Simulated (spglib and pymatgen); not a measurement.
## LaCeIn$_{6}$ in P4/mmm

Space group P4/mmm (No. 123); a = 4.7544 Å, b = 4.7544 Å, c = 9.4337 Å, α = 90.00°, β = 90.00°, γ = 90.00°

```
atom  site  symmetry       x       y       z
----  ----  --------  ------  ------  ------
La      1b     4/mmm  0.0000  0.0000  0.5000
Ce      1a     4/mmm  0.0000  0.0000  0.0000
In      1c     4/mmm  0.5000  0.5000  0.0000
In      1d     4/mmm  0.5000  0.5000  0.5000
In      4i      2mm.  0.0000  0.5000  0.2462
```

Describe the stacking of atomic layers parallel to (001) and the surface mesh of an ideal cut.

Surface mesh 4.754 Å × 4.754 Å, angle 90.0°, area 22.60 Å². The stacking repeats (up to a lateral shift) every 9.434 Å. Layers (atoms within 0.1 Å grouped), per mesh:

| layer | height (Å) | atoms | gap to next (Å) |
|---|---|---|---|
| 1 | 0.00 | In La | 2.39 |
| 2 | 2.39 | In2 | 2.32 |
| 3 | 4.72 | Ce In | 2.32 |
| 4 | 7.04 | In2 | 2.39 |

The structure is the DFT-relaxed one (GGA, GGA+U or r2SCAN) of Materials Project entry mp-1223179. Worked out with spglib and pymatgen to 0.01 Å.
